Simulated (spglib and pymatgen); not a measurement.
Er(SiNi5)2: one structure

```cif
data_Er2Ni20Si4
_chemical_formula_sum 'Er2 Si4 Ni20'
_space_group_name_H-M_alt 'P4/nmm :1'
_space_group_IT_number 129
_space_group_name_Hall 'P 4ab 2ab -1ab'
_cell_length_a 8.06682
_cell_length_b 8.06682
_cell_length_c 4.62600
_cell_angle_alpha 90.000
_cell_angle_beta 90.000
_cell_angle_gamma 90.000
loop_
_space_group_symop_operation_xyz
  'x, y, z'
  '-y+1/2, x+1/2, z'
  '-x, -y, z'
  'y+1/2, -x+1/2, z'
  'x+1/2, -y+1/2, -z'
  '-y, -x, -z'
  '-x+1/2, y+1/2, -z'
  'y, x, -z'
  '-x+1/2, -y+1/2, -z'
  'y, -x, -z'
  'x+1/2, y+1/2, -z'
  '-y, x, -z'
  '-x, y, z'
  'y+1/2, x+1/2, z'
  'x, -y, z'
  '-y+1/2, -x+1/2, z'
loop_
_atom_site_label
_atom_site_type_symbol
_atom_site_symmetry_multiplicity
_atom_site_Wyckoff_symbol
_atom_site_fract_x
_atom_site_fract_y
_atom_site_fract_z
_atom_site_occupancy
Er1 Er 2 c 0.00000 0.50000 0.22089 1
Si1 Si 4 e 0.25000 0.25000 0.50000 1
Ni1 Ni 4 d 0.25000 0.25000 0.00000 1
Ni2 Ni 8 i 0.27710 0.00000 0.27063 1
Ni3 Ni 8 i 0.00000 0.14748 0.23918 1
```

**Question.** Compute the powder pattern for Fe Kα radiation (λ = 1.93735 Å).

**Answer.** Simulated powder pattern, Fe Kα, λ = 1.93735 Å (kinematic, ideal powder, no thermal factors, no anomalous dispersion; the 30 strongest lines at most, above 1 %, up to 2θ = 90°):

```json
[
 {"2θ (°)": "19.55", "I/Imax (%)": "5.1", "hkl": "(110)"},
 {"2θ (°)": "24.17", "I/Imax (%)": "4.7", "hkl": "(001)"},
 {"2θ (°)": "27.79", "I/Imax (%)": "5.3", "hkl": "(200)"},
 {"2θ (°)": "27.94", "I/Imax (%)": "7.0", "hkl": "(101)"},
 {"2θ (°)": "37.16", "I/Imax (%)": "1.2", "hkl": "(201)"},
 {"2θ (°)": "39.82", "I/Imax (%)": "34", "hkl": "(211)"},
 {"2θ (°)": "44.63", "I/Imax (%)": "16", "hkl": "(310)"},
 {"2θ (°)": "47.03", "I/Imax (%)": "8.1", "hkl": "(221)"},
 {"2θ (°)": "49.25", "I/Imax (%)": "51", "hkl": "(301)"},
 {"2θ (°)": "49.52", "I/Imax (%)": "23", "hkl": "(002)"},
 {"2θ (°)": "51.66", "I/Imax (%)": "4.1", "hkl": "(102)"},
 {"2θ (°)": "57.41", "I/Imax (%)": "48", "hkl": "(400)"},
 {"2θ (°)": "57.49", "I/Imax (%)": "100", "hkl": "(321)"},
 {"2θ (°)": "57.73", "I/Imax (%)": "51", "hkl": "(202)"},
 {"2θ (°)": "61.26", "I/Imax (%)": "8.9", "hkl": "(330)"},
 {"2θ (°)": "64.96", "I/Imax (%)": "5.9", "hkl": "(420)"},
 {"2θ (°)": "65.04", "I/Imax (%)": "6.9", "hkl": "(411)"},
 {"2θ (°)": "65.26", "I/Imax (%)": "20", "hkl": "(222)"},
 {"2θ (°)": "67.07", "I/Imax (%)": "2.1", "hkl": "(302)"},
 {"2θ (°)": "68.85", "I/Imax (%)": "8.3", "hkl": "(312)"},
 {"2θ (°)": "75.51", "I/Imax (%)": "6.0", "hkl": "(510)"},
 {"2θ (°)": "78.97", "I/Imax (%)": "5.4", "hkl": "(431)+(501)"},
 {"2θ (°)": "79.18", "I/Imax (%)": "5.0", "hkl": "(402)"},
 {"2θ (°)": "82.52", "I/Imax (%)": "7.5", "hkl": "(332)"},
 {"2θ (°)": "84.53", "I/Imax (%)": "2.9", "hkl": "(203)"},
 {"2θ (°)": "85.58", "I/Imax (%)": "5.2", "hkl": "(440)"},
 {"2θ (°)": "85.64", "I/Imax (%)": "5.2", "hkl": "(521)"},
 {"2θ (°)": "85.85", "I/Imax (%)": "6.1", "hkl": "(422)"},
 {"2θ (°)": "86.18", "I/Imax (%)": "3.0", "hkl": "(213)"},
 {"2θ (°)": "88.88", "I/Imax (%)": "9.4", "hkl": "(530)"}
]
```

Coordinates from mp-21548 of the Materials Project (computed, not measured). By spglib and pymatgen, symprec 0.01 Å.
